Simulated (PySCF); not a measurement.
Gas-phase reaction: GeS + 3 GeH3 ⇌ 4 GeH2 + SH

Energies from PySCF, thermal terms from the rigid-rotor harmonic-oscillator model, ideal gas at 1 bar. † marks an energy on the PBE0/def2-TZVP geometry and frequencies. MP2 and CCSD(T) freeze the core. Open shells (unrestricted): GeH3 (multiplicity 2), SH (multiplicity 2, electronic degeneracy 4); the rest are closed-shell singlets. Spin-orbit splitting is ignored; it lowers the true energy and changes the entropy of SH. Ge: all electrons, no relativistic terms. GeH3, GeH2: computed as isolated molecules; such fragments, hydroxides, amides, oligomers or adducts are transient or little studied in the gas. MP2 isn't extrapolated to the basis-set limit; its ΔH°(298 K) is 447.0 kJ in def2-SVP and 447.8 kJ in def2-TZVPP. CCSD(T) isn't extrapolated to the basis-set limit; its ΔH°(298 K) is 385.1 kJ in def2-SVP and 387.9 kJ in def2-TZVPP. The harmonic model lacks anharmonicity and excited electronic states, which grow with temperature; levels with a mode under 35 cm⁻¹ are left out. Warning, large T1 diagnostic: GeS (CCSD(T)/def2-SVP†).

| level | ΔE electronic, kJ | ΔH°(298 K), kJ | ΔS°(298 K), J/K | ΔG°(1000 K), kJ |
|---|---|---|---|---|
| BLYP/def2-TZVP† | 348 | 326 | 155 | 170 |
| CCSD(T)/def2-SVP† | 408 | 385 | 155 | 230 |
| MP2/def2-SVP† | 470 | 447 | 155 | 291 |
| MP2/def2-TZVPP† | 470 | 448 | 155 | 292 |
| ωB97X-V/def2-TZVP† | 388 | 365 | 155 | 209 |
ΔH° is lowest at BLYP/def2-TZVP† and highest at MP2/def2-TZVPP†. No reference value is set beside these.
